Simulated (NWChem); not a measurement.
```tsv
	SMILES	formula	geometry optimised at
A	N#CO[Si@@H](F)Cl	CHClFNOSi	PBE0/def2-SVP
B	C(=C(Br)F)=C	C3H2BrF	PBE0/def2-SVP
C	[Cl][Ti](=[O])[Cl]	TiOCl2	PBE0/def2-SVP
D	O=CC[SiH3]	C2H6OSi	PBE0/def2-SVP
```

Task: Rank by dipole moment, lowest first, as NWChem gives it at PBE0/STO-3G. Flexible species stand in one conformer each, which need not be the lowest.

Result: C (0.25 D), B (0.96 D), D (1.85 D), A (3.08 D)
